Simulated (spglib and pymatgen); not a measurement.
Space group P-1 (No. 2); a = 7.514 Å, b = 8.044 Å, c = 9.363 Å, α = 91.57°, β = 102.76°, γ = 94.76°

```
atom  site  symmetry       x       y       z
----  ----  --------  ------  ------  ------
Bi      2i         1  0.2875  0.0848  0.6128
Te      2i         1  0.1159  0.4527  0.1981
Te      2i         1  0.7818  0.3589  0.0115
Br      2i         1  0.5423  0.5893  0.3112
Br      2i         1  0.2090  0.0706  0.8814
Br      2i         1  0.3821  0.0662  0.3027
Br      2i         1  0.0530  0.7568  0.5403
```

Which lines does a powder of this crystal give with Cu Kα radiation (λ = 1.54184 Å)?

Simulated powder pattern, Cu Kα, λ = 1.54184 Å (kinematic, ideal powder, no thermal factors, no anomalous dispersion; the 30 strongest lines at most, above 1 %, up to 2θ = 90°):

| 2θ (°) | I/Imax (%) | hkl |
|---|---|---|
| 14.37 | 60 | (0 -1 1) |
| 15.06 | 25 | (011) |
| 17.17 | 46 | (110)+(101) |
| 17.25 | 100 | (-1 1 1) |
| 20.52 | 34 | (-1 0 2) |
| 21.31 | 19 | (111) |
| 22.20 | 23 | (020) |
| 24.36 | 18 | (1 -2 0) |
| 24.39 | 14 | (200) |
| 25.63 | 27 | (-1 2 1) |
| 25.89 | 35 | (2 -1 0) |
| 26.35 | 48 | (120) |
| 28.97 | 15 | (0 -2 2) |
| 29.18 | 79 | (-1 0 3) |
| 29.44 | 50 | (2 -1 1) |
| 29.45 | 15 | (121) |
| 34.49 | 17 | (2 -2 1) |
| 36.02 | 19 | (2 1 -3) |
| 36.61 | 14 | (2 2 -2) |
| 36.80 | 16 | (1 2 -3) |
| 36.90 | 23 | (130) |
| 37.57 | 13 | (212) |
| 38.26 | 14 | (0 -3 2) |
| 39.86 | 13 | (1 -2 3) |
| 40.46 | 22 | (301) |
| 43.06 | 15 | (-3 1 3) |
| 44.89 | 18 | (1 -1 4) |
| 46.31 | 17 | (033) |
| 47.17 | 19 | (1 -4 1) |
| 47.79 | 14 | (-2 3 3) |

Structure: Materials Project mp-29127, relaxed with DFT. Analysis: spglib and pymatgen, 0.01 Å.
